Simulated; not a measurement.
## Quick settings and what they miss: LaZn (P1, 2 atoms in the cell)

Self-consistent single point.

```
LaZn
1.0
    3.75622     0.00000     0.00000
    0.00000     3.75622     0.00000
    0.00000     0.00000     3.75622
La Zn
1 1
Cartesian
 -0.02297   0.01976   0.06189
  1.90108   1.85835   1.81622
```

Method of the run: LDA (PW92), default PAW files made with PBE (plane waves).

Base settings: basis.ecutwfc = 420 eV; kpoints.mp_grid.grid = 9 9 9; hamiltonian.xc = lda; hamiltonian.pseudopotentials = {kind: paw} (the program's default PAW files); scf.occupations.method = cold; scf.occupations.width = 0.1 eV.

Tight run (finer mesh or higher cutoff; not a proven limit): basis.ecutwfc: 420 eV → 590 eV; kpoints.mp_grid.grid: 9 9 9 → 13 13 13; scf.convergence.dr2_threshold: default (1e-07 eV) → 1e-09 eV. It gave Fermi level (on the code's own zero) 10.41 eV; pressure -4.19 GPa; largest force (vector length) 0.239 eV/Å.

Quick runs, as changes from the base:
- A: the base itself
- B: basis.ecutwfc: 420 eV → 210 eV; kpoints.mp_grid.grid: 9 9 9 → 8 8 8; scf.convergence.dr2_threshold: default (1e-07 eV) → 0.0001 eV
- C: basis.ecutwfc: 420 eV → 250 eV; kpoints.mp_grid.grid: 9 9 9 → 3 3 3; hamiltonian.xc: lda → pbesol; kpoints.mp_grid.shift: default → 0.5 0.5 0.5 [PBEsol]
- D: basis.ecutwfc: 420 eV → 250 eV; kpoints.mp_grid.grid: 9 9 9 → 6 6 6; scf.occupations.method: cold → fermi_dirac; scf.occupations.width: 0.1 eV → 0.5 eV; kpoints.mp_grid.shift: default → 0.5 0.5 0.5; scf.convergence.dr2_threshold: default (1e-07 eV) → 0.001 eV
- E: basis.ecutwfc: 420 eV → 295 eV; kpoints.mp_grid.grid: 9 9 9 → 4 4 4; hamiltonian.xc: lda → pbesol; scf.occupations.width: 0.1 eV → 0.2 eV [PBEsol]
- F: basis.ecutwfc: 420 eV → 210 eV; kpoints.mp_grid.grid: 9 9 9 → 2 2 2; hamiltonian.xc: lda → pbesol; scf.convergence.dr2_threshold: default (1e-07 eV) → 0.001 eV [PBEsol]

Energies are extrapolated to zero smearing width, which holds to low order in the width alone.

Dashes: energy of C, E, F, another energy zero.

† marks runs with another functional, U, potentials or spin treatment: their distance from the tight run is not a convergence error alone.

The count of work is k-points × plane waves × bands × iterations; it is no time. 

Pressures in the table are the program's without its Pulay estimate, at a fixed set of plane waves; the tight run's value above holds the estimate.

The starting cell comes from a database of computed structures (which also holds hypothetical and non-ambient phases and stackings), without a prior relaxation at this level. Its atoms were displaced at random from the sites of space group no. 221. In the base run, with a pressure of about -4 GPa the cell is away from its equilibrium volume at this level.

```csv
run,energy less tight (meV/atom),pressure less tight (GPa),largest miss in a force vector (eV/Å),count of work / tight
A,9.6,0.14,0.016,0.17
B,2772.5,-73.26,0.068,0.043
C†,–,-23.77,0.081,0.0029
D,704.9,-24.26,0.022,0.027
E†,–,-4.77,0.056,0.0087
F†,–,-72.22,0.118,0.00095
```

Among the runs at the tight run's level, the energy misses run from 9.6 to 2772.5 meV/atom.

Keys are those of the program.
